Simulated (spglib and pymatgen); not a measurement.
Space group P-1 (No. 2); a = 7.906 Å, b = 9.825 Å, c = 11.245 Å, α = 72.99°, β = 70.01°, γ = 84.04°

```json
[
 {"atom": "Cs", "site": "2i", "symmetry": "1", "x": "0.4948", "y": "0.2117", "z": "0.0872"},
 {"atom": "Cs", "site": "2i", "symmetry": "1", "x": "0.5447", "y": "0.1869", "z": "0.5447"},
 {"atom": "Cs", "site": "2i", "symmetry": "1", "x": "0.1202", "y": "0.1792", "z": "0.9040"},
 {"atom": "Cs", "site": "2i", "symmetry": "1", "x": "0.2322", "y": "0.5264", "z": "0.3409"},
 {"atom": "In", "site": "2i", "symmetry": "1", "x": "0.0325", "y": "0.0063", "z": "0.3412"},
 {"atom": "In", "site": "2i", "symmetry": "1", "x": "0.8810", "y": "0.4116", "z": "0.1659"},
 {"atom": "S", "site": "2i", "symmetry": "1", "x": "0.1632", "y": "0.1477", "z": "0.4424"},
 {"atom": "S", "site": "2i", "symmetry": "1", "x": "0.8218", "y": "0.1484", "z": "0.2286"},
 {"atom": "S", "site": "2i", "symmetry": "1", "x": "0.2024", "y": "0.4881", "z": "0.0420"},
 {"atom": "S", "site": "2i", "symmetry": "1", "x": "0.2747", "y": "0.4835", "z": "0.6584"},
 {"atom": "S", "site": "2i", "symmetry": "1", "x": "0.2520", "y": "0.8958", "z": "0.1880"}
]
```

Question: List all atoms of the conventional cell.

Answer: 22 atoms, in fractional coordinates:

```
atom       x       y       z
----  ------  ------  ------
Cs    0.4948  0.2117  0.0872
Cs    0.5052  0.7883  0.9128
Cs    0.4553  0.8131  0.4553
Cs    0.5447  0.1869  0.5447
Cs    0.1202  0.1792  0.9040
Cs    0.8798  0.8208  0.0960
Cs    0.2322  0.5264  0.3409
Cs    0.7678  0.4736  0.6591
In    0.0325  0.0063  0.3412
In    0.9675  0.9937  0.6588
In    0.1190  0.5884  0.8341
In    0.8810  0.4116  0.1659
S     0.1632  0.1477  0.4424
S     0.8368  0.8523  0.5576
S     0.1782  0.8516  0.7714
S     0.8218  0.1484  0.2286
S     0.2024  0.4881  0.0420
S     0.7976  0.5119  0.9580
S     0.2747  0.4835  0.6584
S     0.7253  0.5165  0.3416
S     0.2520  0.8958  0.1880
S     0.7480  0.1042  0.8120
```

The structure is the DFT-relaxed one (GGA, GGA+U or r2SCAN) of Materials Project entry mp-1190726. Analysis: spglib and pymatgen, 0.01 Å.
